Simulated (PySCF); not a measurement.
C2H10AsGaO (SMILES [AsH3].[CH3][Ga]([CH3])[OH]), singlet, at the geometry of the source list; DF-PBE/STO-3G in PySCF.

PySCF was given this input:
```python
from pyscf import gto, scf, dft

mol = gto.Mole()
mol.atom = '''
    Ga   -0.060300    0.583700    0.775000
    C     1.945900    0.866000    0.484500
    H     2.502600   -0.059300    0.636000
    H     2.363700    1.625600    1.147300
    H     2.101000    1.195000   -0.546700
    C    -1.124200   -0.815200    1.798600
    H    -1.595500   -1.496800    1.083000
    H    -1.919000   -0.338400    2.373200
    H    -0.504900   -1.408100    2.473600
    O    -1.149400    1.802700    0.174800
    H    -1.148100    2.641300   -0.274900
    As   -0.151800   -0.979300   -1.928900
    H     0.443500   -2.063500   -2.793400
    H    -0.188600   -0.077400   -3.118900
    H    -1.515000   -1.476300   -2.283200
'''
mol.basis = 'sto-3g'
mol.charge = 0
mol.spin = 0
mol.verbose = 4
mol.max_memory = 1800
mol.build()

mf = dft.RKS(mol)
mf.xc = 'pbe'
mf = mf.density_fit(auxbasis='def2-universal-jkfit')
mf.kernel()
```

The log (banner, timings and long lists left out):

```
PySCF version 2.14.0

[INPUT] verbose = 4
[INPUT] num. atoms = 15
[INPUT] num. electrons = 94
[INPUT] charge = 0
[INPUT] spin (= nelec alpha-beta = 2S) = 0
[INPUT] symmetry False subgroup None
[INPUT] Mole.unit = angstrom
[INPUT] Symbol           X                Y                Z      unit          X                Y                Z       unit  Magmom
[...]
nuclear repulsion = 630.321375031377
number of shells = 35
number of NR pGTOs = 183
number of NR cGTOs = 61
basis = sto-3g
ecp = {}

******** <class 'pyscf.df.df_jk.DFRKS'> ********
method = DFRKS
initial guess = minao
damping factor = 0
level_shift factor = 0
DIIS = <class 'pyscf.scf.diis.CDIIS'>
diis_start_cycle = 1
diis_space = 8
diis_damp = 0
SCF conv_tol = 1e-09
SCF conv_tol_grad = None
SCF max_cycles = 50
direct_scf = False
XC library pyscf.dft.libxc version 7.1.2
    S. Lehtola, C. Steigemann, M. J. T. Oliveira, and M. A. L. Marques,  SoftwareX 7, 1–5 (2018)
XC functionals = pbe
    J. P. Perdew, K. Burke, and M. Ernzerhof,  Phys. Rev. Lett. 77, 3865 (1996)
    J. P. Perdew, K. Burke, and M. Ernzerhof,  Phys. Rev. Lett. 78, 1396 (1997)
    J. P. Perdew, K. Burke, and M. Ernzerhof,  Phys. Rev. Lett. 77, 3865 (1996)
    J. P. Perdew, K. Burke, and M. Ernzerhof,  Phys. Rev. Lett. 78, 1396 (1997)
radial grids:
    Treutler-Ahlrichs [JCP 102, 346 (1995); DOI:10.1063/1.469408] (M4) radial grids

becke partition: Becke, JCP 88, 2547 (1988); DOI:10.1063/1.454033
pruning grids: <function nwchem_prune>
grids dens level: 3
symmetrized grids: False
atomic radii adjust function: <function treutler_atomic_radii_adjust>
small_rho_cutoff = 0
Set gradient conv threshold to 3.16228e-05
Initial guess from minao.
tot grids = 181728
init E= -4262.49096726614
[...]
cycle= 1 E= -4266.8575620387  delta_E= -4.37  |g|= 1.02  |ddm|= 4.28
[...]
cycle= 2 E= -4217.87674654184  delta_E=   49  |g|= 5.89  |ddm|=   12
[...]
cycle= 3 E= -4265.80700508454  delta_E= -47.9  |g|= 2.05  |ddm|= 11.7
[...]
cycle= 4 E= -4267.10801828504  delta_E= -1.3  |g|= 0.664  |ddm|= 3.12
[...]
cycle= 5 E= -4267.30328620483  delta_E= -0.195  |g|= 0.281  |ddm|= 1.41
[...]
cycle= 6 E= -4267.31898853684  delta_E= -0.0157  |g|= 0.208  |ddm|= 0.406
[...]
cycle= 7 E= -4267.29794448644  delta_E= 0.021  |g|= 0.273  |ddm|= 0.453
[...]
cycle= 8 E= -4267.29684426637  delta_E= 0.0011  |g|= 0.276  |ddm|= 0.022
[...]
cycle= 9 E= -4267.29866514542  delta_E= -0.00182  |g|= 0.274  |ddm|= 0.124
[...]
cycle= 10 E= -4267.30321456116  delta_E= -0.00455  |g|= 0.258  |ddm|= 0.0867
[...]
cycle= 11 E= -4267.32598843076  delta_E= -0.0228  |g|= 0.142  |ddm|= 0.299
[...]
cycle= 12 E= -4267.33089401241  delta_E= -0.00491  |g|= 0.104  |ddm|= 0.275
[...]
cycle= 13 E= -4267.33316402257  delta_E= -0.00227  |g|= 0.0731  |ddm|= 0.126
[...]
cycle= 14 E= -4267.33472363816  delta_E= -0.00156  |g|= 0.0317  |ddm|= 0.0914
[...]
cycle= 15 E= -4267.33508117478  delta_E= -0.000358  |g|= 0.00737  |ddm|= 0.0633
[...]
cycle= 16 E= -4267.33509894405  delta_E= -1.78e-05  |g|= 0.00439  |ddm|= 0.0291
[...]
cycle= 17 E= -4267.33510621588  delta_E= -7.27e-06  |g|= 0.00031  |ddm|= 0.0115
[...]
cycle= 18 E= -4267.33510625676  delta_E= -4.09e-08  |g|= 0.000172  |ddm|= 0.00239
[...]
cycle= 19 E= -4267.33510626812  delta_E= -1.14e-08  |g|= 5.14e-05  |ddm|= 0.000751
[...]
cycle= 20 E= -4267.33510626895  delta_E= -8.26e-10  |g|= 1.99e-05  |ddm|= 0.000196
[...]
Extra cycle  E= -4267.33510625234  delta_E= 1.66e-08  |g|= 0.000211  |ddm|= 0.000563
SCF not converged.
SCF energy = -4267.33510625234
```

Convergence was not reached.
